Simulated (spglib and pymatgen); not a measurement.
**Hf3Sc: one structure**

A powder of Hf3Sc is hexagonal.

Simulated powder pattern, Cu Kα, λ = 1.54184 Å (kinematic, ideal powder, no thermal factors, no anomalous dispersion; the 18 strongest lines at most, above 1 %, up to 2θ = 90°):

```
2θ (°)  I/Imax (%)
------  ----------
15.91          6.5
23.82           15
27.74          7.2
32.13           24
35.67           24
36.88          100
45.78          4.1
46.76          5.9
48.76           15
57.29           19
62.92          2.5
64.87           20
67.22          2.9
69.34           22
70.10           16
75.56          2.8
78.49          3.8
84.48          3.2
```

Task: Assign Miller indices and find the cell.

Result: Centring P, a = b = 6.4329 Å, c = 5.0338 Å, α = β = 90.00°, γ = 120.00°. Lines: 15.91° (1 0 -1 0), 23.82° (1 0 -1 1), 27.74° (1 1 -2 0), 32.13° (2 0 -2 0), 35.67° (0002), 36.88° (2 0 -2 1), 45.78° (1 1 -2 2), 46.76° (2 1 -3 1), 48.76° (2 0 -2 2), 57.29° (2 2 -4 0), 62.92° (3 1 -4 1), 64.87° (2 0 -2 3), 67.22° (4 0 -4 0), 69.34° (2 2 -4 2), 70.10° (4 0 -4 1), 75.56° (0004), 78.49° (4 0 -4 2), 84.48° (2 0 -2 4). The structure behind the pattern has space group P6₃/mmc (No. 194); the lines alone need not fix it.

Coordinates from mp-1184681 of the Materials Project (computed, not measured). Worked out with spglib and pymatgen to 0.01 Å.
